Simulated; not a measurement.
Input (HF/3-21G): The .json file is the Basis Set Exchange's 3-21G.

Input for the program:
```yaml
crystal:
  periodic: [false, false, false]
  atoms:
    - {symbol: Si, position_ang: [-0.00000000, -0.00000000, -0.64183601]}
    - {symbol: F, position_ang: [0.00000000, 0.00000000, 0.99841156]}
basis:
  gaussian:
    orbitals: 3-21G.json
hamiltonian:
  xc: {name: HF}
magnetization: {spin_polarized: true, initial_magnetization: 1}
phonons: {temperatures: {t_min: 298.15, t_max: 298.15, t_step: 100}}
```

Problem. Which harmonic wavenumbers does it give?

Solution. 929 cm⁻¹ (unscaled; negative means imaginary).
